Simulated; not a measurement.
Final energies of [Ga(Me)2(NH3)]+ in kcal/mol relative to the state "singlet", each level at its own relaxed geometry (unnamed code in def2-TZVP; open shells unrestricted; singlets unrestricted at PBE, unrestricted at r2SCAN, unrestricted at B3LYP (VWN5), unrestricted at PBE0). These are local relaxations, not a global search.

The multiplicity alone is fixed; the levels may sit in different spatial states of the open shells.

The structure taken as zero, at PBE0/def2-TZVP:

```xyz
13

Ga    -0.0010     0.3719     0.0780
C      1.4060     1.1290    -1.0052
H      2.3743     0.7196    -0.7054
H      1.4386     2.2128    -0.8934
H      1.2478     0.8895    -2.0596
C     -1.4126     0.6149     1.3724
H     -2.3575     0.2241     0.9871
H     -1.5408     1.6710     1.6094
H     -1.1744     0.0788     2.2948
N      0.0091    -1.6963    -0.3557
H     -0.6528    -1.9259    -1.0962
H     -0.2556    -2.2642     0.4471
H      0.9188    -2.0255    -0.6732
```
Charge +1, spin multiplicity 1.

Some of these ends are very flat (a mode under 20 cm⁻¹), so their symmetry is not resolved and earns no star.

| state | ends at PBE0 as | PBE | r2SCAN | B3LYP (VWN5) | PBE0 |
|---|---|---|---|---|---|
| singlet | bonds of the start, planar with angles of 105°, 105° and 149° (C1) | 0.0 | 0.0 | 0.0 | 0.0 |
| triplet | bonds of the start, pyramidal, angles summing to 295° (Cs) | 66.6 | 64.2 | 66.1 | 68.7 |
